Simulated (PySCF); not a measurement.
Gas-phase reaction: 4 InH + 2 C3H7 (i-propyl) + 3 C2H6 → 4 In(CH3)3

Energies from PySCF, thermal terms from the rigid-rotor harmonic-oscillator model, ideal gas at 1 bar. † marks an energy on the PBE0/def2-TZVP geometry and frequencies. MP2 freezes the core. Open shells (unrestricted): C3H7 (i-propyl) (multiplicity 2); the rest are closed-shell singlets. B3LYP is the form with VWN-RPA correlation. In: scalar-relativistic def2 core potential, no spin-orbit coupling. InH: computed as isolated molecules; such fragments, hydroxides, amides, oligomers or adducts are transient or little studied in the gas. MP2 isn't extrapolated to the basis-set limit.

M06-2X/def2-TZVP† gives ΔH°(298 K) = -439 kJ.

Question: What do MP2/def2-TZVPP†, B3LYP/def2-TZVP†, ωB97M-V/def2-TZVP† give?

Answer: MP2/def2-TZVPP†: -539 kJ; B3LYP/def2-TZVP†: -261 kJ; ωB97M-V/def2-TZVP†: -437 kJ. For scale, ΔH°(298 K) is -439 kJ at this level, -437 kJ at ωB97M-V/def2-TZVP†, and runs from -539 to -104 kJ over the 15 levels computed.
